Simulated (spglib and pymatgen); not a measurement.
## Ce$_{2}$(Ni$_{7}$B$_{2}$)$_{3}$: a form to analyse

Ce2(Ni7B2)3: cubic, a = 10.6857 Å, b = 10.6857 Å, c = 10.6857 Å, α = 90.00°, β = 90.00°, γ = 90.00°.

Q: Give the spacings of the planes (2 3 -2) and (-2 3 3) and the angle between them.

A: d(2 3 -2) = 2.592 Å, d(-2 3 3) = 2.278 Å, angle between normals 93.0°; both lie in the zone [15 -2 12].

Q: Give the spacings of the planes (-1 2 1) and (3 3 -1) and the angle between them.

A: d(-1 2 1) = 4.362 Å, d(3 3 -1) = 2.451 Å, angle between normals 79.2°; both lie in the zone [-5 2 -9].

Q: Compute d for (210) and (3 2 -1) and their interplanar angle.

A: d(210) = 4.779 Å, d(3 2 -1) = 2.856 Å, angle between normals 17.0°; both lie in the zone [-1 2 1].

The structure is the DFT-relaxed one (GGA, GGA+U or r2SCAN) of Materials Project entry mp-541851. By spglib and pymatgen, symprec 0.01 Å.
